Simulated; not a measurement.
# 2H-TaOSe monolayer in a perpendicular field

Wanted: the out-of-plane response of the 2H-TaOSe monolayer. A positive field points along +c.

Program: an electronic-structure code. Level of theory: plane-wave DFT, PBE-D3(BJ), built-in PAW. Results are calculated unless marked as measured.

This is a report of a sequence of runs, with most program output left out.

### Step 1. Starting point

The cell holds 3 atoms: 1 Se, 1 Ta and 1 O. Its edges and angles: a = 3.247 Å, b = 3.247 Å, c = 37.382 Å, α = 90.0°, β = 90.0°, γ = 120.0°. Vacuum lies along c.

### Step 2. Relaxation

The starting cell is a guess, so the in-plane lattice and the atoms are relaxed first, with the slab cut off from its images along the normal.

Input file input.yaml:

```yaml
crystal:
  lattice:
    - [3.24706, 0.0, 0.0]
    - [-1.62353, 2.8120364476, 0.0]
    - [0.0, 0.0, 37.3822861524]
  atoms:
    - { symbol: Se, position: [0.3333333333, 0.6666666667, 0.4574359078] }
    - { symbol: Ta, position: [0.0, 0.0, 0.5112574585], spin: 1.0 }
    - { symbol: O, position: [0.3333333333, 0.6666666667, 0.5425640922] }
  periodic: [true, true, false]
magnetization:
  spin_polarized: true
kpoints:
  mp_grid: { grid: [12, 12, 1] }
hamiltonian:
  xc: pbe
  dispersion: d3bj
scf:
  occupations: { method: fermi_dirac, width: 0.05 }
  convergence: { dr2_threshold: 1.0e-09 }
relax:
  f_tol: 0.004
  max_steps: 90
  cell: {}
output:
  write_potential: true
  write_density: true
  volumetric_format: npy
```

On the command line:

```
$ dft run input.yaml --threads 2 --pin off --max-ram 3072MiB --backend cpu --events-out ev --progress --plain --runs-dir out
```

Elapsed: 96 s, on 2 threads of Intel Xeon at 2.60GHz (Ice Lake), shared host; peak memory 0.76 GiB.

Relaxation path:

```
step  energy less that of the first step (eV)  largest force component (eV/Å)  volume (Å³)
   1                                   0.0000                          2.7826       341.33
   2                                  -0.5363                          1.0752       338.21
   3                                  -0.5767                          0.0835       329.91
   4                                  -0.5769                          0.0162       330.35
   5                                  -0.5769                          0.0006       330.29
  6*                                  -0.5747                          0.0006       330.29
   7                                  -0.5747                          0.0015       330.09
  8*                                  -0.5747                          0.0015       330.09
```

Relaxation steps marked * repeat the geometry before them on a plane-wave basis chosen anew for their cell, so energy and pressure can jump there.

The run keeps the 6 symmetry operations that it works with, so distortions that break them were not tested.

| cell as run | before | after | change |
| --- | --- | --- | --- |
| a (Å) | 3.247 | 3.193 | -1.7 % |
| b (Å) | 3.247 | 3.193 | -1.7 % |

The atoms that moved most (Å, along periodic axes as changes of fractional coordinates times the final cell, across vacuum about the mean position):

```csv
atom,dx,dy,dz,length
Se1,0.000,0.000,0.179,0.179
O3,0.000,0.000,-0.160,0.160
Ta2,0.000,0.000,-0.019,0.019
```

The relaxed structure:

```cif
data_structure
_symmetry_space_group_name_H-M 'P 1'
_symmetry_Int_Tables_number 1
_cell_length_a 3.1932
_cell_length_b 3.1932
_cell_length_c 37.3823
_cell_angle_alpha 90.000
_cell_angle_beta 90.000
_cell_angle_gamma 120.000
_cell_volume 330.09
loop_
_atom_site_label
_atom_site_type_symbol
_atom_site_fract_x
_atom_site_fract_y
_atom_site_fract_z
_atom_site_occupancy
Se1 Se 0.33333 0.66667 0.46223 1
Ta2 Ta 0.00000 0.00000 0.51074 1
O3 O 0.33333 0.66667 0.53829 1
```

This step gave:

| Item | Value |
| --- | --- |
| energy at zero smearing | -15971.3686 eV |
| total moment | 0.6112 μB |
| site moments | 0.01645, 0.1850, 0.06905 μB |

Site moment by atom:

| atom | site moment (μB) |
| --- | --- |
| Se1 | 0.016 |
| Ta2 | 0.185 |
| O3 | 0.069 |

The lattice constant a goes from 3.247 to 3.193 Å.

### Step 3. Atoms held, field 0

A sawtooth potential applies the field, turning back in the middle of the vacuum. With the dipole correction the typed value is the field outside the slab. The induced dipole is small, so the SCF threshold is tight.

The cell differs from the one that the last finished run ended in (c 37.382 → 20.843 Å).

Input file input.yaml:

```yaml
crystal:
  lattice:
    - [3.1931525601, 0.0, 0.0]
    - [-1.5965762801, 2.7653512352, 0.0]
    - [0.0, 0.0, 20.8430372495]
  atoms:
    - { symbol: Se, position: [0.3333333333, 0.6666666667, 0.4317988733], spin: 0.02 }
    - { symbol: Ta, position: [0.0, 0.0, 0.5187917446], spin: 0.18 }
    - { symbol: O, position: [0.3333333333, 0.6666666667, 0.5682011267], spin: 0.07 }
magnetization:
  spin_polarized: true
kpoints:
  mp_grid: { grid: [18, 18, 1] }
  band_path:
    path: [[0, 0, 0], [0.5, 0, 0], [0.33333333, 0.33333333, 0], [0, 0, 0]]
    npoints: 16
hamiltonian:
  xc: pbe
  dispersion: d3bj
scf:
  occupations: { method: fermi_dirac, width: 0.02585 }
  convergence: { dr2_threshold: 1.0e-10 }
efield:
  axis: 3
  dipole_correction: true
  ramp_position: 0.97
  ramp_width: 0.06
  amplitude: 0
output:
  dos: { projected: true, e_range: [-6, 5] }
  write_potential: true
  write_density: true
  volumetric_format: npy
  elf: true
```

Run time: 22 s. Hardware: 2 threads; peak memory 0.72 GiB.

This step gave:

| Item | Value |
| --- | --- |
| energy at zero smearing | -15971.3705 eV |
| total moment | 0.6521 μB |
| site moments | 0.01740, 0.1983, 0.07392 μB |
| work function, upper face | 5.402 eV |
| work function, lower face | 4.969 eV |
| dipole along the normal | -0.02111 e·Å |
| step between the vacuum levels | 0.4325 eV |

Running mean over a fixed 2.8 Å (it still follows the layers) of the planar mean; the ramp of the sawtooth is left out. Electron's electrostatic potential energy less the Fermi level against z:

```csv
z (Å),electron's electrostatic potential energy less the Fermi level (eV)
3.0,4.97
3.5,4.97
4.0,4.97
4.5,4.97
5.0,4.97
5.5,4.96
6.0,4.92
6.5,4.74
7.0,3.90
7.5,2.20
8.0,0.315
8.5,-1.54
9.0,-3.86
9.5,-7.36
10.0,-9.76
10.5,-10.7
11.0,-10.4
11.5,-8.70
12.0,-5.48
12.5,-1.32
13.0,2.04
13.5,4.38
14.0,5.25
14.5,5.38
15.0,5.40
15.5,5.40
16.0,5.40
16.5,5.40
17.0,5.40
17.5,5.40
```

The density of states has structure finer than the step of the table below, so its rows give means over 0.25 eV, whole bins alone (the curve runs from -6 to 1.99 eV). Peaks (eV: height): total -5.200: 6.53, -5.040: 7.91, -2.250: 10.9, -2.170: 8.61, -0.430: 6.05, 0.090: 5.12, 0.180: 5.57; up -5.810: 2.61, -5.200: 5.12, -4.510: 1.72, -2.470: 2.75, -2.250: 9.43, -0.430: 6.05; down -5.420: 2.44, -5.040: 6.38, -4.680: 1.86, -2.830: 1.48, -2.170: 7.68, 0.090: 4.89, 0.180: 5.36.

Table of density of states by energy, zero at the Fermi level; means over each step; values in states/eV a cell:

| energy (eV) | total | up | down |
| --- | --- | --- | --- |
| -5.75 | 3.14 | 1.92 | 1.22 |
| -5.50 | 3.45 | 1.54 | 1.90 |
| -5.25 | 4.00 | 2.48 | 1.52 |
| -5.00 | 4.33 | 1.43 | 2.90 |
| -4.75 | 1.94 | 0.834 | 1.11 |
| -4.50 | 1.86 | 0.958 | 0.899 |
| -4.25 | 1.41 | 0.593 | 0.816 |
| -4.00 | 0.762 | 0.367 | 0.394 |
| -3.75 | 0.796 | 0.397 | 0.399 |
| -3.50 | 0.719 | 0.364 | 0.356 |
| -3.25 | 0.757 | 0.402 | 0.355 |
| -3.00 | 1.57 | 0.852 | 0.722 |
| -2.75 | 0.877 | 0.329 | 0.548 |
| -2.50 | 2.54 | 1.51 | 1.03 |
| -2.25 | 4.78 | 2.38 | 2.40 |
| -2.00 | 1.34 | 0.563 | 0.778 |
| -1.75 | 1.08 | 0.551 | 0.525 |
| -1.50 | 1.59 | 0.898 | 0.696 |
| -1.25 | 1.43 | 0.612 | 0.815 |
| -1.00 | 0.817 | 0.376 | 0.441 |
| -0.75 | 0.539 | 0.221 | 0.318 |
| -0.50 | 2.10 | 2.09 | 0.0106 |
| -0.25 | 0.808 | 0.751 | 0.0565 |
| 0.00 | 2.09 | 0.251 | 1.84 |
| 0.25 | 1.70 | 0.193 | 1.51 |
| 0.50 | 0.435 | 0.176 | 0.259 |
| 0.75 | 0.420 | 0.223 | 0.197 |
| 1.00 | 0.191 | 0.0144 | 0.176 |
| 1.25 | 0.184 | 0 | 0.184 |
| 1.50 | 0.00123 | 0 | 0.00123 |
| 1.75 | 0 | 0 | 0 |

Projected DOS per atom over height of the atomic layer and energy from the Fermi level. Layers: Se Ta O from below.

Ten even steps from '0' (0.00 states/eV) to '9' (3.02 states/eV), each cell a mean:
```
000
000
000
000
010
051
040
010
110
310
210
722
401
200
100
100
100
202
103
139
225
123
```
Columns: height of the atomic layer (Å) from 9 to 11.8 (not evenly spaced); rows upwards: energy from the Fermi level (eV) from -5.96 to 1.96.

Projected DOS per atom, spin up over height of the atomic layer and energy from the Fermi level. Layers: Se Ta O from below.

Ten even steps from '0' (0.00 states/eV) to '9' (1.44 states/eV), each cell a mean:
```
000
000
000
000
000
010
181
010
110
320
210
722
511
200
100
100
100
202
103
239
225
235
```
Columns: height of the atomic layer (Å) from 9 to 11.8 (not evenly spaced); rows upwards: energy from the Fermi level (eV) from -5.96 to 1.96.

Projected DOS per atom, spin down over height of the atomic layer and energy from the Fermi level. Layers: Se Ta O from below.

Ten even steps from '_' (0.00 states/eV) to '@' (1.58 states/eV), each cell a mean:
```
______
______
______
______
__::__
__%%..
______
______
....__
::..__
::____
##..::
--__..
::__..
..____
..____
..__..
::__::
..__==
..--@@
::::++
....::
```
Columns: height of the atomic layer (Å) from 9 to 11.8 (not evenly spaced); rows upwards: energy from the Fermi level (eV) from -5.96 to 1.96.

Deep bands are left out, so band numbers here count from the lowest band kept and differ from the log's. The electronic bands at the labelled points (eV, zero at the Fermi level; # counts the bands kept):

```
  point  up #5  up #6  up #7  up #8  down #5  down #6  down #7  down #8
      Γ  -0.80  -0.80   0.86   3.13    -0.60    -0.60     1.36     3.40
halfway  -2.48  -1.27  -0.23   2.42    -2.42    -1.13     0.26     2.62
      M  -2.25  -1.35  -0.64   2.67    -2.17    -1.27    -0.11     2.97
halfway  -2.87  -2.25  -0.33   2.37    -2.74    -2.17     0.21     2.73
      K  -3.95  -2.27  -0.43   2.04    -3.87    -2.20     0.18     2.43
halfway  -2.59  -1.84  -0.29   2.40    -2.50    -1.72     0.21     2.65
      Γ  -0.80  -0.80   0.86   3.13    -0.60    -0.60     1.36     3.40
```

Spin density in the ca plane at fractional y = 0.667, with atoms of Se and O within 0.2 Å of it.

Values in units of 1e-2 e/Å³, 5 rows by 16 columns, each cell a mean:
```
 0.0  0.0  0.0  0.0  0.0  0.0  0.1  0.1  3.2  4.9  0.4  0.0  0.0  0.0  0.0  0.0
 0.0  0.0  0.0  0.0  0.0  0.0  0.2  0.3  2.5  2.9  0.5  0.0  0.0  0.0  0.0  0.0
 0.0  0.0  0.0  0.0  0.0  0.0  0.0  0.2  0.4  1.8  3.1  0.1  0.0  0.0  0.0  0.0
 0.0  0.0  0.0  0.0  0.0 -0.1 -0.2 -0.1  0.0  2.8  4.7  0.1  0.0  0.0  0.0  0.0
 0.0  0.0  0.0  0.0  0.0  0.0  0.2  0.4  1.7  1.7  0.8  0.0  0.0  0.0  0.0  0.0
```
Columns run along c (16.0 Å, from fractional 0.09 to 0.86 of the cell), rows up along a (3.2 Å). Atoms in or near the plane, at fractional coordinates: Se at (0.43, 0.33), O at (0.57, 0.33).

Electrostatic potential energy in the ca plane at fractional y = 0.667, with atoms of Se and O within 0.2 Å of it. With pseudopotentials it is smooth inside the atoms' cores, unlike the true potential.

Ten even steps from '0' (-22 eV) to '9' (5 eV), each cell a mean:
```
99999999999999999988876311368999999999999999
99999999999999999988886300368999999999999999
99999999999999999875566533578999999999999999
99999999999999998611015766423899999999999999
99999999999999998314412776000499999999999999
99999999999999998315512776000399999999999999
99999999999999998611115766412799999999999999
99999999999999999864456544578999999999999999
```
Columns run along c (16.0 Å, from fractional 0.09 to 0.86 of the cell; values clipped at the 3rd and 97th percentile), rows up along a (3.2 Å). Atoms in or near the plane, at fractional coordinates: Se at (0.43, 0.33), O at (0.57, 0.33).

ELF in the ca plane at fractional y = 0.667, with atoms of Se and O within 0.2 Å of it. It is the smooth field of the valence electrons, not physical close to the nuclei.

Ten even steps from '0' (0.00) to '9' (0.89), each cell a mean:
```
00000000000000001123432233111000000000000000
00000000000000000122332133110000000000000000
00000000000000124677775211245420000000000000
00000000000001368998787413789862100000000000
00000000000002589984367415868974100000000000
00000000000002589983267416857984100000000000
00000000000001479997787413789863100000000000
00000000000000135788875211356521000000000000
```
Columns run along c (16.0 Å, from fractional 0.09 to 0.86 of the cell), rows up along a (3.2 Å). Atoms in or near the plane, at fractional coordinates: Se at (0.43, 0.33), O at (0.57, 0.33).

The work function of the upper face is 5.40 eV.

### Step 4. Atoms held, field 0.1 V/Å

input.yaml: that of step 3 with these lines changed.

```diff
@@ -27,5 +27,4 @@
   ramp_width: 0.06
-  amplitude: 0
+  amplitude: 0.1
 output:
-  dos: { projected: true, e_range: [-6, 5] }
   write_potential: true
@@ -33,2 +32 @@
   volumetric_format: npy
-  elf: true
```

Elapsed: 21 s, on 2 threads; peak memory 0.72 GiB; 42 s of CPU time.

The dipole is 8.0e-4 e·Å, 0.0219 e·Å from its value without field.

### Step 5. Single point, field -0.1 V/Å

input.yaml: that of step 4 with these lines changed.

```diff
@@ -27,3 +27,3 @@
   ramp_width: 0.06
-  amplitude: 0.1
+  amplitude: -0.1
 output:
```

Wall time 21 s (2 threads); peak memory 0.72 GiB; 42 s of CPU time.

The dipole is -0.0430 e·Å, -0.0219 e·Å from its value without field.

### Step 6. Response, atoms held

This step: plane-wave DFT, PBE-D3(BJ), built-in PAW; response to a field along the normal, atoms held.

The dipoles give the slope, and the difference of two potentials shows where the field is screened.

Numbers from this step:

```
equivalent conductor thickness p/(ε₀AE) : 4.487 Å
distance between the outer atoms        : 2.843 Å
```

The dipole of the cell by applied field:

```csv
applied field (V/Å),dipole of the cell (e·Å)
-0.1000,-0.0430
0.0000,-0.0211
0.1000,8.0e-4
```

The total moment stays at 0.652 μB for applied field from -0.1 to 0.1 V/Å.

Local field over the applied field, running mean. From the potentials at -0.1 and 0.1 V/Å; running mean over 2.5 Å. The local field over applied field by z:

| z (Å) | local field over applied field |
| --- | --- |
| 4.5 | 0.999 |
| 5.0 | 0.996 |
| 5.5 | 0.988 |
| 6.0 | 0.965 |
| 6.5 | 0.907 |
| 7.0 | 0.790 |
| 7.5 | 0.627 |
| 8.0 | 0.448 |
| 8.5 | 0.267 |
| 9.0 | 0.128 |
| 9.5 | 0.0658 |
| 10.0 | 0.0460 |
| 10.5 | 0.0583 |
| 11.0 | 0.121 |
| 11.5 | 0.228 |
| 12.0 | 0.369 |
| 12.5 | 0.541 |
| 13.0 | 0.713 |
| 13.5 | 0.853 |
| 14.0 | 0.943 |
| 14.5 | 0.982 |
| 15.0 | 0.995 |
| 15.5 | 0.999 |
| 16.0 | 1.000 |
| 16.5 | 1.000 |

Electrons, planar mean, per unit field. The induced electron density by z:

z (Å), induced electron density (e/Å³ per V/Å) and a bar from the least value:
```
      4.5    0.00000 ###############
      5.0    0.00002 ###############
      5.5    0.00005 ###############
      6.0    0.00016 ################
      6.5    0.00047 #################
      7.0    0.00124 ####################
      7.5    0.00272 ##########################
      8.0    0.00362 ##############################
      8.5    0.00157 #####################
      9.0    0.00100 ###################
      9.5    0.00075 ##################
     10.0   -0.00145 #########
     10.5   -0.00031 ##############
     11.0    0.00061 ##################
     11.5   -0.00182 #######
     12.0   -0.00165 ########
     12.5   -0.00362 
     13.0   -0.00211 ######
     13.5   -0.00078 ############
     14.0   -0.00025 ##############
     14.5   -0.00007 ###############
     15.0   -0.00002 ###############
     15.5    0.00000 ###############
     16.0    0.00000 ###############
     16.5    0.00000 ###############
```

By hand: between -0.1 and 0.1 V/Å the dipole changes by 0.04379 e·Å, a slope of 0.2189 e·Å²/V. A perfect conductor of thickness t has p = ε₀AEt, so t = 180.95 × 0.2189 / 8.830 = 4.49 Å (e/ε₀ = 180.95 V·Å, A in Å²).

The induced dipole is that of a conductor 4.49 Å thick.

### Step 7. Results

| Item | Value |
| --- | --- |
| gap without field | none |
| work function, upper face | 5.40 eV |
| step between the vacuum levels | 0.433 eV |
| equivalent conductor thickness, atoms held | 4.49 Å |

In words: The induced dipole equals that of a perfect conductor 4.49 Å thick, while the outer atoms lie 2.84 Å apart. The two faces differ: the vacuum level above lies 0.43 eV higher than the one below. There is no gap over 0.03 eV, with or without the field. For an open d or f shell that can be the fault of a semilocal functional without a Hubbard term. The magnetic order is the one reached from the typed start; other orders were not compared. Spin-orbit coupling is left out, which matters for the bands of elements this heavy.

[Logs are printed without paths, hosts, clocks, repeated set-up lines and the standing remarks that a program may print on its own settings, such as how far it seeks lower states.]

[Hosts, paths, dates, database ids (printed as entryN), source tags and the programs' standing remarks are cut or masked in the printed files.]

[Maps of the electrostatic potential energy from the program leave out the sawtooth potential of an applied field or a dipole correction, so their vacuum need not be flat; planar profiles and work functions include it.]
